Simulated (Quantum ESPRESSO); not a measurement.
**A self-consistent single point of TlCl (P4mm, 2 atoms in the cell) with Quantum ESPRESSO**

Computed with PBEsol, PseudoDojo standard norm-conserving (PBESOL) pseudopotentials (plane waves; Quantum ESPRESSO).

The input file:

```fortran
&control
    calculation = 'scf'
    prefix = 'pwscf'
    outdir = './tmp'
    pseudo_dir = './'
    verbosity = 'high'
    tprnfor = .true.
    tstress = .true.
/
&system
    ibrav = 6
    A = 3.828480000
    C = 3.828480000
    nat = 2
    ntyp = 2
    ecutwfc = 65
    occupations = 'smearing'
    smearing = 'fd'
    degauss = 0.0036749
/
&electrons
    conv_thr = 1.0d-10
/
ATOMIC_SPECIES
Tl   204.3800  Tl.upf
Cl    35.4500  Cl.upf
ATOMIC_POSITIONS crystal
Tl    0.000000000    0.000000000    0.013060000
Cl    0.500000000    0.500000000    0.500000000
K_POINTS automatic
7 7 7  0 0 0
```

The program printed (abridged):

```
     G-vector sticks info
     --------------------
     sticks:   dense  smooth     PW     G-vecs:    dense   smooth      PW
     Sum        1085    1085    317                26865    26865    4169

     bravais-lattice index     =            6
     lattice parameter (alat)  =       7.2348  a.u.
     unit-cell volume          =     378.6829 (a.u.)^3
     number of atoms/cell      =            2
     number of atomic types    =            2
     number of electrons       =        20.00
     number of Kohn-Sham states=           14
     kinetic-energy cutoff     =      65.0000  Ry
     charge density cutoff     =     260.0000  Ry
     scf convergence threshold =      1.0E-10
     mixing beta               =       0.7000
     number of iterations used =            8  plain     mixing
     Exchange-correlation= PBESOL
                           (   1   4  10   8   0   0   0)

     crystal axes: (cart. coord. in units of alat)
               a(1) = (   1.000000   0.000000   0.000000 )
               a(2) = (   0.000000   1.000000   0.000000 )
               a(3) = (   0.000000   0.000000   1.000000 )

     reciprocal axes: (cart. coord. in units 2 pi/alat)
               b(1) = (  1.000000  0.000000  0.000000 )
               b(2) = (  0.000000  1.000000  0.000000 )
               b(3) = (  0.000000  0.000000  1.000000 )

     ./Tl.upf
     Pseudo is Norm-conserving + core correction, Zval = 13.0
     Using radial grid of 2008 points,  6 beta functions with:

     ./Cl.upf
     Pseudo is Norm-conserving + core correction, Zval =  7.0
     Using radial grid of 1028 points,  6 beta functions with:

     atomic species   valence    mass     pseudopotential
     Tl               13.00   204.38000     Tl( 1.00)
     Cl                7.00    35.45000     Cl( 1.00)

      8 Sym. Ops. (no inversion) found

     point group C_4v (4mm)
     there are  5 classes
   Cartesian axes

     site n.     atom                  positions (alat units)
         1        Tl     tau(   1) = (   0.0000000   0.0000000   0.0130600  )
         2        Cl     tau(   2) = (   0.5000000   0.5000000   0.5000000  )

   Crystallographic axes

     site n.     atom                  positions (cryst. coord.)
         1        Tl     tau(   1) = (  0.0000000  0.0000000  0.0130600  )
         2        Cl     tau(   2) = (  0.5000000  0.5000000  0.5000000  )

     number of k points=    40  Fermi-Dirac smearing, width (Ry)=  0.0037
                       cart. coord. in units 2pi/alat
        k(    1) = (   0.0000000   0.0000000   0.0000000), wk =   0.0058309
        k(    2) = (   0.0000000   0.0000000   0.1428571), wk =   0.0116618
        k(    3) = (   0.0000000   0.0000000   0.2857143), wk =   0.0116618
   [... 37 lines left out ...]

     Dense  grid:    26865 G-vectors     FFT dimensions: (  40,  40,  40)

     Initial potential from superposition of free atoms

     starting charge      19.9955, renormalised to      20.0000

     Self-consistent Calculation

     iteration #  1     ecut=    65.00 Ry     beta= 0.70
     Davidson diagonalization with overlap

---- Real-time Memory Report at c_bands before calling an iterative solver
            82 MiB given to the printing process from OS
            51 MiB allocation reported by mallinfo(arena+hblkhd)
------------------
     ethr =  1.00E-02,  avg # of iterations =  5.5

     Threshold (ethr) on eigenvalues was too large:
     Diagonalizing with lowered threshold

     Davidson diagonalization with overlap

---- Real-time Memory Report at c_bands before calling an iterative solver
            84 MiB given to the printing process from OS
            52 MiB allocation reported by mallinfo(arena+hblkhd)
------------------
     ethr =  3.85E-04,  avg # of iterations =  2.1

     total energy              =    -154.20038582 Ry
     estimated scf accuracy    <       0.07562735 Ry

     iteration #  2     ecut=    65.00 Ry     beta= 0.70
     Davidson diagonalization with overlap

---- Real-time Memory Report at c_bands before calling an iterative solver
            91 MiB given to the printing process from OS
            61 MiB allocation reported by mallinfo(arena+hblkhd)
------------------
     ethr =  3.78E-04,  avg # of iterations =  2.2

     total energy              =    -154.22130885 Ry
     estimated scf accuracy    <       0.04786298 Ry

     iteration #  3     ecut=    65.00 Ry     beta= 0.70
     Davidson diagonalization with overlap

---- Real-time Memory Report at c_bands before calling an iterative solver
            91 MiB given to the printing process from OS
            61 MiB allocation reported by mallinfo(arena+hblkhd)
------------------
     ethr =  2.39E-04,  avg # of iterations =  2.0

     total energy              =    -154.23164051 Ry
     estimated scf accuracy    <       0.00037130 Ry

   [... 4 blocks of this kind left out ...]

     iteration #  8     ecut=    65.00 Ry     beta= 0.70
     Davidson diagonalization with overlap

---- Real-time Memory Report at c_bands before calling an iterative solver
            95 MiB given to the printing process from OS
            66 MiB allocation reported by mallinfo(arena+hblkhd)
------------------
     ethr =  1.30E-09,  avg # of iterations =  2.0

     total energy              =    -154.23173989 Ry
     estimated scf accuracy    <          8.9E-10 Ry

     iteration #  9     ecut=    65.00 Ry     beta= 0.70
     Davidson diagonalization with overlap

---- Real-time Memory Report at c_bands before calling an iterative solver
            95 MiB given to the printing process from OS
            66 MiB allocation reported by mallinfo(arena+hblkhd)
------------------
     ethr =  4.43E-12,  avg # of iterations =  4.8

     End of self-consistent calculation

          k = 0.0000 0.0000 0.0000 (  3407 PWs)   bands (ev):

    -8.4450  -4.5589  -4.5584  -4.3069  -4.3069  -4.3066   0.7081   3.7891
     3.7891   3.7932  12.8255  12.9641  13.1093  13.1093

     occupation numbers
     1.0000   1.0000   1.0000   1.0000   1.0000   1.0000   1.0000   1.0000
     1.0000   1.0000   0.0000   0.0000   0.0000   0.0000

          k = 0.0000 0.0000 0.1429 (  3327 PWs)   bands (ev):

    -8.3983  -4.5555  -4.5247  -4.3231  -4.3231  -4.3051   0.5239   3.8680
     3.8680   3.9562  11.2232  12.8629  12.8629  13.0893

     occupation numbers
     1.0000   1.0000   1.0000   1.0000   1.0000   1.0000   1.0000   1.0000
     1.0000   1.0000   0.0000   0.0000   0.0000   0.0000

   [... 38 blocks of this kind left out ...]

     the Fermi energy is     6.5137 ev

!    total energy              =    -154.23173989 Ry
     estimated scf accuracy    <          4.7E-11 Ry
     smearing contrib. (-TS)   =      -0.00000000 Ry
     internal energy E=F+TS    =    -154.23173989 Ry

     The total energy is F=E-TS. E is the sum of the following terms:
     one-electron contribution =     -29.26343774 Ry
     hartree contribution      =      27.54809915 Ry
     xc contribution           =     -46.85757619 Ry
     ewald contribution        =    -105.65882511 Ry

     convergence has been achieved in   9 iterations

     Forces acting on atoms (cartesian axes, Ry/au):

     atom    1 type  1   force =     0.00000000    0.00000000   -0.00016305
     atom    2 type  2   force =     0.00000000    0.00000000    0.00016305

     Total force =     0.000231     Total SCF correction =     0.000015

          total   stress  (Ry/bohr**3)                   (kbar)     P=      -12.59
  -0.00008571   0.00000000   0.00000000          -12.61        0.00        0.00
   0.00000000  -0.00008571   0.00000000            0.00      -12.61        0.00
   0.00000000   0.00000000  -0.00008524            0.00        0.00      -12.54

   JOB DONE.
```

The run converged in 9 iterations.

The starting cell has typed, rounded lattice constants, without a prior relaxation at this level. Its lattice was rescaled by up to half a per cent. One atom was moved a little off its site on purpose.
